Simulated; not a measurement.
System: C3H5O, net charge 0, doublet state. It need not be the lowest isomer of its formula. 
Coordinates optimised at B3LYP-D3(BJ)/def2-TZVP:
```xyz
9

C      1.7727    -0.3778    -0.4945
C      0.7542     0.1352     0.1421
C     -0.6347     0.5232    -0.1469
O     -1.5987    -0.1656     0.6396
H      1.7058    -0.6417    -1.5533
H      2.7284    -0.5633    -0.0156
H     -0.8226     0.3671    -1.2249
H     -0.7873     1.5852     0.0556
H     -1.3879    -1.1059     0.6175
```
Charge 0, spin multiplicity 2.

Basis-set convergence of Hartree-Fock and MP2 correlation energies (hartree) with the program. Cores are frozen in the correlated levels unless marked. UHF or UKS for open shells. No spin-orbit coupling. No relativistic terms.

The UHF reference is spin-contaminated (<S^2> 0.17 over the pure value in the largest basis). 

```
basis    functions       E(HF)  E(corr, MP2)
-------  ---------  ----------  ------------
cc-pVDZ         81  -191.29747      -0.55226
cc-pVTZ        190  (withheld)    (withheld)
```

What belongs in the gaps?


- cc-pVTZ, E(HF): -191.35509
- cc-pVTZ, E(corr, MP2): -0.69175
